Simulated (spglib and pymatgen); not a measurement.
Space group Cc (No. 9); a = 9.3010 Å, b = 16.0772 Å, c = 7.3496 Å, α = γ = 90.00°, β = 90.14°

| atom | site | symmetry | x | y | z |
|---|---|---|---|---|---|
| Na | 4a | 1 | 0.0064 | 0.5329 | 0.1151 |
| Na | 4a | 1 | 0.2031 | 0.7319 | 0.1132 |
| Na | 4a | 1 | 0.4949 | 0.6394 | 0.2795 |
| Na | 4a | 1 | 0.2798 | 0.4313 | 0.2967 |
| Na | 4a | 1 | 0.2185 | 0.0708 | 0.7713 |
| Sr | 4a | 1 | 0.2970 | 0.2355 | 0.1085 |
| Nb | 4a | 1 | 0.4967 | 0.1646 | 0.5026 |
| P | 4a | 1 | 0.0015 | 0.1925 | 0.8973 |
| P | 4a | 1 | 0.2869 | 0.0960 | 0.3924 |
| P | 4a | 1 | 0.2128 | 0.5967 | 0.4051 |
| P | 4a | 1 | 0.0025 | 0.3317 | 0.3284 |

### Question
List the spots of the zero-order Laue zone for the beam along [112].

### Answer
one of each Friedel pair, out to 0.51 1/Å (kinematic intensities, thin crystal, no double diffraction; above 0.5 % of the strongest):

```json
[
 {"hkl": "1 -1 0", "g (1/Å)": "0.124", "d (Å)": "8.051", "I (%)": "35"},
 {"hkl": "1 1 -1", "g (1/Å)": "0.184", "d (Å)": "5.434", "I (%)": "64"},
 {"hkl": "0 2 -1", "g (1/Å)": "0.184", "d (Å)": "5.424", "I (%)": "26"},
 {"hkl": "2 -2 0", "g (1/Å)": "0.248", "d (Å)": "4.025", "I (%)": "15"},
 {"hkl": "1 -3 1", "g (1/Å)": "0.255", "d (Å)": "3.923", "I (%)": "12"},
 {"hkl": "1 3 -2", "g (1/Å)": "0.347", "d (Å)": "2.883", "I (%)": "8.6"},
 {"hkl": "3 -1 -1", "g (1/Å)": "0.355", "d (Å)": "2.815", "I (%)": "73"},
 {"hkl": "2 -4 1", "g (1/Å)": "0.356", "d (Å)": "2.808", "I (%)": "47"},
 {"hkl": "2 2 -2", "g (1/Å)": "0.368", "d (Å)": "2.717", "I (%)": "95"},
 {"hkl": "0 4 -2", "g (1/Å)": "0.369", "d (Å)": "2.712", "I (%)": "100"},
 {"hkl": "3 1 -2", "g (1/Å)": "0.426", "d (Å)": "2.347", "I (%)": "9.0"},
 {"hkl": "1 -5 2", "g (1/Å)": "0.427", "d (Å)": "2.341", "I (%)": "4.9"},
 {"hkl": "4 -2 -1", "g (1/Å)": "0.468", "d (Å)": "2.139", "I (%)": "6.7"},
 {"hkl": "3 -5 1", "g (1/Å)": "0.468", "d (Å)": "2.135", "I (%)": "0.5"},
 {"hkl": "4 -4 0", "g (1/Å)": "0.497", "d (Å)": "2.013", "I (%)": "13"},
 {"hkl": "4 0 -2", "g (1/Å)": "0.508", "d (Å)": "1.967", "I (%)": "20"}
]
```

Coordinates from mp-1220783 of the Materials Project (computed, not measured). (spglib and pymatgen; tolerance 0.01 Å.)
